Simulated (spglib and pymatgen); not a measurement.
Simulated powder pattern, Cu Kα1, λ = 1.54056 Å (kinematic, ideal powder, no thermal factors, no anomalous dispersion; the 14 strongest lines at most, above 1 %, up to 2θ = 90°):

| 2θ (°) | I/Imax (%) |
|---|---|
| 16.90 | 21 |
| 23.99 | 14 |
| 26.87 | 21 |
| 34.14 | 27 |
| 36.29 | 100 |
| 38.37 | 23 |
| 49.00 | 12 |
| 50.74 | 14 |
| 52.32 | 9.6 |
| 56.84 | 16 |
| 58.31 | 10 |
| 63.89 | 9.7 |
| 73.20 | 9.5 |
| 83.21 | 8.8 |

Q: Pick the candidate that matches the pattern.
A. GdMgNi4, F-43m (No. 216), a = b = c = 6.9629 Å, α = β = γ = 90.00°
B. NdMgNi4, F-43m (No. 216), a = b = c = 7.0258 Å, α = β = γ = 90.00°
C. TbMgNi, Cmcm (No. 63), a = 3.6242 Å, b = 17.7291 Å, c = 3.9468 Å, α = β = γ = 90.00°
D. Gd2MgNi2, P4/mbm (No. 127), a = b = 7.4131 Å, c = 3.7150 Å, α = β = γ = 90.00°

A: D, Gd2MgNi2, P4/mbm (No. 127), a = b = 7.4131 Å, c = 3.7150 Å, α = β = γ = 90.00°

Other candidates: TbMgNi, DFT-relaxed, Materials Project mp-1077298; NdMgNi4, DFT-relaxed, Materials Project mp-11194; GdMgNi4, DFT-relaxed, Materials Project mp-977381.

Coordinates from mp-1205657 of the Materials Project (computed, not measured). (spglib and pymatgen; tolerance 0.01 Å.)
